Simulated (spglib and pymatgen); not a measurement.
```
VO2
1.0
    5.98808    -1.84400     0.00000
    5.98808     1.84400     0.00000
   -1.84735     0.00000     6.13279
V O
4 8
Direct
  0.69646   0.69646   0.27924
  0.30354   0.30354   0.72076
  0.60016   0.60016   0.69849
  0.39984   0.39984   0.30151
  0.63763   0.63763   0.00773
  0.36237   0.36237   0.99227
  0.76756   0.76756   0.65421
  0.23244   0.23244   0.34579
  0.55931   0.55931   0.36931
  0.44069   0.44069   0.63069
  0.86547   0.86547   0.29524
  0.13453   0.13453   0.70476
```

### Question
Compute the reciprocal basis b1, b2, b3 (a_i·b_j = 2π δ_ij).

### Answer
rows in 1/Å:
```
 0.5246  -1.7037   0.1580
 0.5246   1.7037   0.1580
 0.0000   0.0000   1.0245
```

Zone volume 1.831 Å⁻³.

### Question
How many irreducible k-points remain of a Γ-centred 12×12×8 mesh, with time reversal?

### Answer
320 of 1152.

The structure is the DFT-relaxed one (GGA, GGA+U or r2SCAN) of Materials Project entry mp-541404. Worked out with spglib and pymatgen to 0.01 Å.
